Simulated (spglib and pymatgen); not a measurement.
Space group Pnma (No. 62); a = 5.5945 Å, b = 7.7449 Å, c = 5.4202 Å, α = β = γ = 90.00°

```
atom  site  symmetry       x       y       z
----  ----  --------  ------  ------  ------
Ca      4c       .m.  0.4439  0.2500  0.0139
Tc      4a        -1  0.0000  0.0000  0.0000
O       4c       .m.  0.0320  0.2500  0.9026
O       8d         1  0.2019  0.0504  0.3015
```

**Question.** List all atoms of the conventional cell.

**Answer.** 20 atoms, in fractional coordinates:

```
atom       x       y       z
----  ------  ------  ------
Ca    0.0561  0.7500  0.5139
Ca    0.4439  0.2500  0.0139
Ca    0.5561  0.7500  0.9861
Ca    0.9439  0.2500  0.4861
Tc    0.0000  0.0000  0.0000
Tc    0.0000  0.5000  0.0000
Tc    0.5000  0.0000  0.5000
Tc    0.5000  0.5000  0.5000
O     0.0320  0.2500  0.9026
O     0.4680  0.7500  0.4026
O     0.5320  0.2500  0.5974
O     0.9680  0.7500  0.0974
O     0.2019  0.0504  0.3015
O     0.2019  0.4496  0.3015
O     0.2981  0.5504  0.8015
O     0.2981  0.9496  0.8015
O     0.7019  0.0504  0.1985
O     0.7019  0.4496  0.1985
O     0.7981  0.5504  0.6985
O     0.7981  0.9496  0.6985
```

Coordinates from mp-1188853 of the Materials Project (computed, not measured). Analysis: spglib and pymatgen, 0.01 Å.
